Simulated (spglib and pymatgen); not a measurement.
**AgNO$_{3}$ in R3m**

```cif
data_Ag3N3O9
_chemical_formula_sum 'Ag3 N3 O9'
_space_group_name_H-M_alt 'R3m :H'
_space_group_IT_number 160
_space_group_name_Hall 'R 3 -2"'
_cell_length_a 5.18186
_cell_length_b 5.18186
_cell_length_c 8.63624
_cell_angle_alpha 90.000
_cell_angle_beta 90.000
_cell_angle_gamma 120.000
loop_
_atom_site_label
_atom_site_type_symbol
_atom_site_symmetry_multiplicity
_atom_site_Wyckoff_symbol
_atom_site_fract_x
_atom_site_fract_y
_atom_site_fract_z
_atom_site_occupancy
Ag1 Ag 3 a 0.00000 0.00000 0.99804 1
N1 N 3 a 0.00000 0.00000 0.57411 1
O1 O 9 b 0.19180 0.38360 0.24308 1
```

Question: What layers does a cut along (001) meet, and what is the surface unit cell?

Answer: Surface mesh 5.182 Å × 5.182 Å, angle 120.0°, area 23.25 Å². The stacking repeats (up to a lateral shift) every 2.879 Å. Layers (atoms within 0.1 Å grouped), per mesh:

```json
[
 {"layer": "1", "height (Å)": "0.01", "atoms": "N O3", "gap to next (Å)": "0.77"},
 {"layer": "2", "height (Å)": "0.78", "atoms": "Ag", "gap to next (Å)": "2.11"}
]
```

Coordinates from mp-8196 of the Materials Project (computed, not measured). (spglib and pymatgen; tolerance 0.01 Å.)
